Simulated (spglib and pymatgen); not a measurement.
Space group Ima2 (No. 46); a = 16.8067 Å, b = 6.1502 Å, c = 6.0000 Å, α = β = γ = 90.00°

```csv
atom,site,symmetry,x,y,z
Ba,8c,1,0.1092,0.5147,0.0202
In,4b,m..,0.2500,0.4367,0.4942
In,4a,..2,0.0000,0.0000,0.0249
O,4b,m..,0.2500,0.3663,0.1525
O,8c,1,0.6371,0.0512,0.0462
O,8c,1,0.0077,0.2542,0.2712
```

Compute the powder pattern for Fe Kα radiation (λ = 1.93735 Å).

Simulated powder pattern, Fe Kα, λ = 1.93735 Å (kinematic, ideal powder, no thermal factors, no anomalous dispersion; the 30 strongest lines at most, above 1 %, up to 2θ = 90°):

```tsv
2θ (°)	d (Å)	I/Imax (%)	hkl
13.24	8.403	6.8	(200)
19.31	5.776	1.9	(110)
27.05	4.142	4.2	(310)
29.35	3.824	2.3	(211)
36.72	3.075	29	(020)
37.63	3.003	100	(411)
37.68	3.000	32	(002)
38.35	2.950	1.8	(510)
42.03	2.701	3.4	(121)
45.95	2.481	1.6	(420)
46.99	2.430	1.6	(312)
48.77	2.346	8.8	(611)
53.63	2.147	26	(022)
54.92	2.101	11	(800)
55.50	2.081	2.8	(222)
56.48	2.047	2.3	(602)
60.42	1.925	2.8	(330)
64.92	1.805	1.6	(721)
66.73	1.761	16	(431)
67.89	1.735	7.0	(820)
67.98	1.733	20	(413)
68.51	1.721	8.2	(802)
73.43	1.620	2.5	(332)
74.80	1.595	3.7	(631)
75.99	1.574	2.6	(613)
76.48	1.565	3.7	(10 1 1)
78.10	1.538	2.6	(040)
80.34	1.502	11	(822)
80.45	1.500	4.2	(004)
81.52	1.484	1.6	(141)
```

Coordinates from mp-20546 of the Materials Project (computed, not measured). Analysis: spglib and pymatgen, 0.01 Å.
